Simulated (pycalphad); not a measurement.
Source of the numbers: pycalphad with the COST 507 light-alloy database (1999); pressure 1 atm. These are 1990s assessments: newer ones move some temperatures and phases. Phase fractions are per mole of atoms.

**Question.** Give the equilibrium state of Al-10.54Zn-4.88Sn (at.%) at 700 K.

**Answer.** fcc, fraction 0.895, with 7.9 Zn, 0.04 Sn at.%; liquid, fraction 0.105, with 32.7 Zn, 46.2 Sn at.%.

**Question.** Give the equilibrium state of Al-10.54Zn-4.88Sn (at.%) at 460 K.

**Answer.** fcc, fraction 0.891, with 5.1 Zn, <0.01 Sn at.%; hcp (Zn), fraction 0.060, with 99.42 Zn, 0.04 Sn at.%; bct (Sn), fraction 0.049, with 0.58 Zn, 98.8 Sn at.%.
